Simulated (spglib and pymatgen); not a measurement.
This cell was written in a non-standard basis with a shifted origin.

```
CELL_PARAMETERS angstrom
      9.99468     7.61900    12.31318
      7.33364     9.90258     4.94046
    -12.39445    -4.53065    -1.44999
ATOMIC_POSITIONS crystal
  Al 0.24349 0.80122 0.56913
  Al 0.31773 0.41580 0.88031
  Al 0.00655 0.80122 0.33219
  Al 0.50655 0.03816 0.06913
  Al 0.05467 0.17886 0.38031
  Al 0.78061 0.99004 0.60625
  Al 0.55467 0.94192 0.64337
  Al 0.28061 0.99004 0.10625
  Al 0.74349 0.56428 0.83219
  Al 0.81773 0.17886 0.14337
  Fe 0.26384 0.52358 0.23704
  Fe 0.74030 0.21030 0.28620
  Fe 0.76384 0.87602 0.08948
  Fe 0.64982 0.10406 0.97546
  Fe 0.14982 0.75162 0.12302
  Fe 0.41140 0.87602 0.73704
  Fe 0.91140 0.22846 0.58948
  Fe 0.60066 0.62968 0.56594
  Fe 0.46056 0.35040 0.14656
  Fe 0.53061 0.99004 0.85625
  Fe 0.96056 0.76978 0.06594
  Fe 0.29738 0.10406 0.62302
  Fe 0.32092 0.76978 0.42630
  Fe 0.03061 0.99004 0.35625
  Fe 0.79738 0.45650 0.47546
  Fe 0.10066 0.21030 0.64656
  Fe 0.82092 0.62968 0.78620
  Fe 0.24030 0.35040 0.92630
  Nd 0.63831 0.27464 0.46395
  Nd 0.42291 0.70544 0.24855
  Nd 0.13831 0.27464 0.96395
  Nd 0.17272 0.37436 0.49836
  Nd 0.05704 0.93718 0.71414
  Nd 0.50418 0.37436 0.82982
  Nd 0.00418 0.04290 0.99836
  Nd 0.38850 0.27426 0.38268
  Nd 0.55704 0.60572 0.88268
  Nd 0.92291 0.70544 0.74855
  Nd 0.88850 0.60572 0.21414
  Nd 0.67272 0.70582 0.32982
```

Problem. Reduce this cell to its standard setting and name the space group.

Solution. Tetragonal, point group 4/mmm, Pearson symbol tI80; the primitive cell holds 40 atoms. Sites, in one of the equivalent choices of origin:

Space group I4/mcm (No. 140); a = 8.1641 Å, b = 8.1641 Å, c = 23.9103 Å, α = 90.00°, β = 90.00°, γ = 90.00°

| atom | site | symmetry | x | y | z |
|---|---|---|---|---|---|
| Nd | 8f | 4.. | 0.0000 | 0.0000 | 0.1077 |
| Nd | 16l | ..m | 0.3343 | 0.1657 | 0.1922 |
| Al | 16l | ..m | 0.1185 | 0.3815 | 0.0944 |
| Al | 4a | 422 | 0.0000 | 0.0000 | 0.2500 |
| Fe | 16l | ..m | 0.3238 | 0.1762 | 0.0570 |
| Fe | 4d | m.mm | 0.0000 | 0.5000 | 0.0000 |
| Fe | 16k | m.. | 0.0700 | 0.2097 | 0.0000 |

The structure is the DFT-relaxed one (GGA, GGA+U or r2SCAN) of Materials Project entry mp-1210082. (spglib and pymatgen; tolerance 0.01 Å.)
